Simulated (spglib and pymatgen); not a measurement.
Cs₂Sn(AuS₂)₂ structure problem

Space group Fddd, origin choice 1 (No. 70); a = 6.262 Å, b = 14.875 Å, c = 25.687 Å, α = β = γ = 90.00°

```
atom  site  symmetry       x       y       z
----  ----  --------  ------  ------  ------
Cs     16g       ..2  0.0000  0.0000  0.1801
Sn      8a       222  0.0000  0.0000  0.0000
S      32h         1  0.0413  0.1524  0.3077
Au     16g       ..2  0.0000  0.0000  0.4387
```

### Question
List the strongest reflections for Cu Kα radiation (λ = 1.54184 Å).

### Answer
Simulated powder pattern, Cu Kα, λ = 1.54184 Å (kinematic, ideal powder, no thermal factors, no anomalous dispersion; the 30 strongest lines at most, above 1 %, up to 2θ = 90°):

```json
[
 {"2θ (°)": "13.76", "d (Å)": "6.436", "I/Imax (%)": "91", "hkl": "(022)"},
 {"2θ (°)": "15.74", "d (Å)": "5.631", "I/Imax (%)": "15", "hkl": "(111)"},
 {"2θ (°)": "18.54", "d (Å)": "4.786", "I/Imax (%)": "27", "hkl": "(113)"},
 {"2θ (°)": "23.18", "d (Å)": "3.837", "I/Imax (%)": "57", "hkl": "(115)"},
 {"2θ (°)": "23.93", "d (Å)": "3.719", "I/Imax (%)": "78", "hkl": "(040)"},
 {"2θ (°)": "25.16", "d (Å)": "3.540", "I/Imax (%)": "53", "hkl": "(133)"},
 {"2θ (°)": "27.78", "d (Å)": "3.211", "I/Imax (%)": "52", "hkl": "(008)"},
 {"2θ (°)": "28.80", "d (Å)": "3.100", "I/Imax (%)": "79", "hkl": "(135)"},
 {"2θ (°)": "28.83", "d (Å)": "3.097", "I/Imax (%)": "51", "hkl": "(117)"},
 {"2θ (°)": "30.99", "d (Å)": "2.886", "I/Imax (%)": "100", "hkl": "(220)"},
 {"2θ (°)": "33.58", "d (Å)": "2.668", "I/Imax (%)": "24", "hkl": "(137)"},
 {"2θ (°)": "35.00", "d (Å)": "2.564", "I/Imax (%)": "12", "hkl": "(153)"},
 {"2θ (°)": "35.08", "d (Å)": "2.558", "I/Imax (%)": "11", "hkl": "(119)"},
 {"2θ (°)": "36.99", "d (Å)": "2.430", "I/Imax (%)": "20", "hkl": "(048)"},
 {"2θ (°)": "37.78", "d (Å)": "2.381", "I/Imax (%)": "24", "hkl": "(155)"},
 {"2θ (°)": "38.22", "d (Å)": "2.355", "I/Imax (%)": "19", "hkl": "(242)"},
 {"2θ (°)": "41.66", "d (Å)": "2.168", "I/Imax (%)": "20", "hkl": "(157)"},
 {"2θ (°)": "41.73", "d (Å)": "2.165", "I/Imax (%)": "19", "hkl": "(1 1 11)"},
 {"2θ (°)": "42.10", "d (Å)": "2.146", "I/Imax (%)": "37", "hkl": "(228)"},
 {"2θ (°)": "45.30", "d (Å)": "2.002", "I/Imax (%)": "27", "hkl": "(1 3 11)"},
 {"2θ (°)": "46.74", "d (Å)": "1.944", "I/Imax (%)": "45", "hkl": "(260)"},
 {"2θ (°)": "48.99", "d (Å)": "1.859", "I/Imax (%)": "16", "hkl": "(080)"},
 {"2θ (°)": "50.67", "d (Å)": "1.802", "I/Imax (%)": "14", "hkl": "(335)"},
 {"2θ (°)": "50.69", "d (Å)": "1.801", "I/Imax (%)": "14", "hkl": "(317)"},
 {"2θ (°)": "51.82", "d (Å)": "1.764", "I/Imax (%)": "13", "hkl": "(177)"},
 {"2θ (°)": "51.87", "d (Å)": "1.763", "I/Imax (%)": "14", "hkl": "(1 5 11)"},
 {"2θ (°)": "55.25", "d (Å)": "1.663", "I/Imax (%)": "27", "hkl": "(268)"},
 {"2θ (°)": "64.59", "d (Å)": "1.443", "I/Imax (%)": "12", "hkl": "(440)"},
 {"2θ (°)": "66.67", "d (Å)": "1.403", "I/Imax (%)": "19", "hkl": "(2 2 16)"},
 {"2θ (°)": "77.05", "d (Å)": "1.238", "I/Imax (%)": "17", "hkl": "(2 6 16)"}
]
```

Structure: Materials Project mp-561641, relaxed with DFT. By spglib and pymatgen, symprec 0.01 Å.
